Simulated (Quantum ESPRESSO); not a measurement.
Field gradients of K$_{2}$LiBiF$_{6}$ from the PAW reconstruction of the field gradient on a scalar-relativistic PBE ground state (a modified build of Quantum ESPRESSO, JTH datasets), 22.5 Ha, k-mesh 5×5×5 through Γ:

```
CELL_PARAMETERS angstrom
      0.00000     4.36058     4.36058
      4.36058     0.00000     4.36058
      4.36058     4.36058     0.00000
ATOMIC_POSITIONS crystal
  K  0.75000 0.75000 0.75000
  K  0.25000 0.25000 0.25000
  Li 0.50000 0.50000 0.50000
  Bi 0.00000 0.00000 0.00000
  F  0.74018 0.25982 0.25982
  F  0.25982 0.74018 0.74018
  F  0.25982 0.74018 0.25982
  F  0.74018 0.25982 0.74018
  F  0.25982 0.25982 0.74018
  F  0.74018 0.74018 0.25982
```
The cell comes from the Materials Project (a computed structure). It is K2LiBiF6 in Fm-3m; whether this form has been observed was not checked. Stability against distortions was not tested.

Vzz is the sum of three terms, each taken along its main axis: the smooth valence density, the ions (nucleus and frozen core) with the augmentation charges of all other spheres, and the all-electron minus smooth density in the atom's own sphere. The split hangs on the datasets.  Cores are frozen. Against all-electron runs on small test molecules, this scheme's |Vzz| missed by −6 to +4 % (−29 % in KF) on F.

```
site                         smooth valence density  ions and other spheres  own sphere  Vzz (a.u.)
---------------------------  ----------------------  ----------------------  ----------  ----------
F (atoms 5, 6, 7, 8, 9, 10)                  -0.079                   0.177         [?]         [?]
```

### Question
Fill in the missing entries.

### Answer

- F (atoms 5, 6, 7, 8, 9, 10), own sphere: 0.408
- F (atoms 5, 6, 7, 8, 9, 10), Vzz (a.u.): 0.506
